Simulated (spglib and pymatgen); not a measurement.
Simulated powder pattern, Fe Kα, λ = 1.93735 Å (kinematic, ideal powder, no thermal factors, no anomalous dispersion; the 14 strongest lines at most, above 1 %, up to 2θ = 90°):

```csv
2θ (°),I/Imax (%)
37.02,49
37.17,100
37.29,99
37.31,49
53.57,56
53.76,27
66.73,19
66.91,10
66.97,20
67.19,18
67.26,19
67.27,19
79.19,17
79.49,17
```

Pick the candidate that matches the pattern.
(A) Ba2NdRuO6, C2/m (No. 12), a = 10.4986 Å, b = 6.0566 Å, c = 6.1026 Å, α = γ = 90.00°, β = 125.28°
(B) BaNd2NiO5, Immm (No. 71), a = 3.8641 Å, b = 5.9871 Å, c = 11.8107 Å, α = β = γ = 90.00°
(C) Ba2NdTaO6, C2/m (No. 12), a = 10.5758 Å, b = 6.1130 Å, c = 6.1576 Å, α = γ = 90.00°, β = 125.33°
(D) Ba2ErRuO6, Fm-3m (No. 225), a = b = c = 8.4097 Å, α = β = γ = 90.00°

A, Ba2NdRuO6, C2/m (No. 12), a = 10.4986 Å, b = 6.0566 Å, c = 6.1026 Å, α = γ = 90.00°, β = 125.28°

Other candidates: BaNd2NiO5, DFT-relaxed, Materials Project mp-18763; Ba2NdTaO6, DFT-relaxed, Materials Project mp-1205600; Ba2ErRuO6, DFT-relaxed, Materials Project mp-6621.

Structure: Materials Project mp-6200, relaxed with DFT. By spglib and pymatgen, symprec 0.01 Å.
